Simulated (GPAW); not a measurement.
Worked example: self-consistent single point of Mo (Im-3m, 1 atom in the cell) in GPAW.

Level of theory: LDA (Perdew-Wang 92), GPAW PAW datasets LDA (gpaw-data 1.0.1) (plane waves; GPAW 25.7.0).

```
CELL_PARAMETERS angstrom
     -1.56713     1.56713     1.56713
      1.56713    -1.56713     1.56713
      1.56713     1.56713    -1.56713
ATOMIC_POSITIONS crystal
  Mo 0.00000 0.00000 0.00000
```

Reference input (self-consistent single point, DFT LDA (Perdew-Wang 92), plane waves, GPAW PAW datasets LDA (gpaw-data 1.0.1)): mode = pw; ecut = 550 eV; xc = LDA; kpts = 11 11 11; mesh shift (steps) = 0 0 0; occupations.name = fermi-dirac; occupations.width = 0.1 eV; nbands = -9; convergence.forces = 0.001 eV/Å; symmetry.symmorphic = false; symmetry.tolerance = 0.0005; maxiter = 100. This run's input differs from it in these lines:

```diff
@@ -13,4 +13,4 @@
             xc='LDA',
-            kpts=(11, 11, 11),
-            occupations={'name': 'fermi-dirac', 'width': 0.1},
+            kpts={'size': (18, 18, 18), 'gamma': True},
+            occupations={'name': 'improved-tetrahedron-method'},
             nbands=-9,
```

Output, abridged:

```
     iter     time        total  log10-change:
                         energy   eigst   dens  force
iter:   1 --:--:--   -13.462923
iter:   2 --:--:--   -13.312209   -1.04  -1.18
iter:   3 --:--:--   -12.528135   -1.34  -1.22
iter:   4 --:--:--   -12.539370   -3.00  -1.95
iter:   5 --:--:--   -12.524900   -2.85  -1.99
iter:   6 --:--:--   -12.518044   -3.77  -2.37
iter:   7 --:--:--   -12.518006c  -6.01  -3.21
iter:   8 --:--:--   -12.517970c  -5.26  -3.31
iter:   9 --:--:--   -12.517951c  -6.52  -3.94
iter:  10 --:--:--   -12.517956c  -7.29  -4.16c
iter:  11 --:--:--   -12.517956c  -9.37c -6.19c
iter:  12 --:--:--   -12.517956c -11.35c -6.46c -24.28c
Converged after 12 iterations.

Dipole moment: (0.000000, 0.000000, -0.000000) |e|*Ang

Energy contributions relative to reference atoms: (reference = -110019.813038)

Kinetic:        -12.194156
Potential:       +6.873911
External:        +0.000000
XC:              -6.979820
Entropy (-ST):   +0.000000
Local:           -0.217891
SIC:             +0.000000
--------------------------
Free energy:    -12.517956
Extrapolated:   -12.517956

Showing only first 2 kpts
 Kpt  Band  Eigenvalues  Occupancy
  0     5     12.13626    2.00000
  0     6     12.13626    2.00000
  0     7     12.13626    2.00000
  0     8     15.14246    0.00000

  1     5     12.05811    2.00000
  1     6     12.12414    2.00000
  1     7     12.26595    2.00000
  1     8     15.02540    0.00000

Fermi level: 13.54172

No gap
No difference between direct/indirect transitions
Energy (eV): -12.517956

Forces in eV/Ang:
  0 Mo   -0.00000   -0.00000   -0.00000

Stress tensor:
     0.043451    -0.000000    -0.000000
    -0.000000     0.043451    -0.000000
    -0.000000    -0.000000     0.043451
Stress (GPa, Voigt): [ 6.9616  6.9616  6.9616 -0.     -0.     -0.    ]
```

The run converged in 12 iterations. GPAW prints stress with tension positive. Against the reference run the free energy drops by 6.4 meV/atom and the pressure hardly changes (-6.87 to -6.96 GPa).

The starting cell has typed, rounded lattice constants, without a prior relaxation at this level. Its lattice was rescaled by up to half a per cent. Spin polarisation is off. With a pressure of about -7 GPa the cell is away from its equilibrium volume at this level.

Cost on one core of a shared machine: roughly 40 s.
